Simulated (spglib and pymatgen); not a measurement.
```cif
data_Cr2Nb4Se8
_chemical_formula_sum 'Nb4 Cr2 Se8'
_space_group_name_H-M_alt 'C2/m'
_space_group_IT_number 12
_space_group_name_Hall '-C 2y'
_cell_length_a 13.71679
_cell_length_b 3.53511
_cell_length_c 6.38954
_cell_angle_alpha 90.000
_cell_angle_beta 115.718
_cell_angle_gamma 90.000
loop_
_atom_site_label
_atom_site_type_symbol
_atom_site_symmetry_multiplicity
_atom_site_Wyckoff_symbol
_atom_site_fract_x
_atom_site_fract_y
_atom_site_fract_z
_atom_site_occupancy
Nb1 Nb 4 i 0.25669 0.00000 0.32104 1
Cr1 Cr 2 a 0.00000 0.00000 0.00000 1
Se1 Se 4 i 0.10031 0.00000 0.44551 1
Se2 Se 4 i 0.36429 0.00000 0.02364 1
```

Problem. How many optical modes are there at Γ, of which symmetry, and which show in IR and Raman spectra?

Solution. Point group 2/m, 7 atoms in the primitive cell, 21 modes. Γ = 6Ag + 3Bg + 4Au + 8Bu. Acoustic: Au + 2Bu. IR active: 3Au + 6Bu. Raman active: 6Ag + 3Bg. Silent: none. (Labels as in phonopy's character tables, standard setting.)

Structure: Materials Project mp-7443, relaxed with DFT. (spglib and pymatgen; tolerance 0.01 Å.)
